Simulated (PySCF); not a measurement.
Stepwise substitution at one centre (Si Br-OH). Isolated molecules, 0 K electronic values unless said otherwise. One relaxed conformer stands for each flexible species; it need not be the lowest. Strings in code marks are SMILES.

Level of theory: PBE-D3(BJ)/def2-TZVP // PBE0-D4/def2-TZVP (PySCF). All candidates: neutral, multiplicity 1. Excitations are Tamm–Dancoff values on a coarser integration grid. The basis has no diffuse functions, so Rydberg states are missing or too high.

The HOMO–LUMO gap is 5.36 eV. The HOMO is -7.23 eV and the S1 excitation (TDA) comes out as 5.52 eV.

Problem. Name which member has these values.
A. `O[Si](O)(O)O`
B. `O[Si](Br)(Br)Br` (H–O–Si–Br torsion 180°)
C. `O[Si](O)(O)Br`
D. `Br[Si](Br)(Br)Br`

Solution. B, `O[Si](Br)(Br)Br` (H–O–Si–Br torsion 180°). The others give `O[Si](O)(O)O`: 6.91 eV, -7.33 eV, 6.99 eV; `O[Si](O)(O)Br`: 6.53 eV, -7.16 eV, 6.62 eV; `Br[Si](Br)(Br)Br`: 4.89 eV, -7.40 eV, 5.02 eV
